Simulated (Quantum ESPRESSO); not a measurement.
## Quadrupole interaction in K2NaYI6

```
K2NaYI6
1.0
    0.00000     6.14457     6.14457
    6.14457     0.00000     6.14457
    6.14457     6.14457     0.00000
K Na Y I
2 1 1 6
Direct
  0.75000   0.75000   0.75000
  0.25000   0.25000   0.25000
  0.50000   0.50000   0.50000
  0.00000   0.00000   0.00000
  0.75457   0.24543   0.24543
  0.24543   0.75457   0.75457
  0.24543   0.75457   0.24543
  0.75457   0.24543   0.75457
  0.24543   0.24543   0.75457
  0.75457   0.75457   0.24543
```
The cell comes from the Materials Project (a computed structure). It is K2NaYI6 in Fm-3m; whether this form has been observed was not checked. Stability against distortions was not tested. The run has no spin polarisation.

Computed: field gradients by the PAW reconstruction of the field gradient on a scalar-relativistic PBE ground state (a modified build of Quantum ESPRESSO, JTH datasets), 30 Ha, k-mesh 3×3×3 through Γ.

| site | site symmetry | Vzz (10²¹ V/m²) | η_Q | ∣C_Q∣ (MHz) |
|---|---|---|---|---|
| K (atoms 1, 2) | -43m | 0 | – | 0 (³⁹K) |
| Na (atom 3) | m-3m | 0 | – | 0 (²³Na) |
| Y (atom 4) | m-3m | 0 | – | – |
| I (atoms 5, 6, 7, 8, 9, 10) | 4mm | 15.79 | 0.00 | 266 (¹²⁷I) |

Quadrupole moments taken as inputs (sizes, barn, from the tables of PySCF and pymatgen): ³⁹K 0.0585, ²³Na 0.104, ¹²⁷I 0.696.

Convention: |Vzz| is the largest principal value, η_Q = (Vxx − Vyy)/Vzz, |C_Q| = |eQVzz/h|. Cores are frozen. I had no test against all-electron runs. Spin–orbit coupling is left out, a limit on I. The structure is static (0 K, no zero-point motion).
